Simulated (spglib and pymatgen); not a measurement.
Space group Pm-3m (No. 221); a = b = c = 4.8167 Å, α = β = γ = 90.00°

| atom | site | symmetry | x | y | z |
|---|---|---|---|---|---|
| Pr | 1a | m-3m | 0.0000 | 0.0000 | 0.0000 |
| Tl | 3c | 4/mm.m | 0.0000 | 0.5000 | 0.5000 |

All Pr atoms are moved by 0.15 Å along [110], the rest is kept.

Q: Give the symmetry of the changed crystal and its independent sites.

A: Orthorhombic, point group mm2 (order 4, from 48), Pearson symbol oS8. Geometry alone; nothing is said of energy. Sites in one of the equivalent settings:

Space group Amm2 (No. 38); a = 4.8167 Å, b = 6.8119 Å, c = 6.8119 Å, α = 90.00°, β = 90.00°, γ = 90.00°

| atom | site | symmetry | x | y | z |
|---|---|---|---|---|---|
| Pr | 2a | mm2 | 0.0000 | 0.0000 | 0.0220 |
| Tl | 4e | m.. | 0.5000 | 0.2500 | 0.2500 |
| Tl | 2a | mm2 | 0.0000 | 0.0000 | 0.5000 |

Coordinates from mp-2026 of the Materials Project (computed, not measured). Worked out with spglib and pymatgen to 0.01 Å.
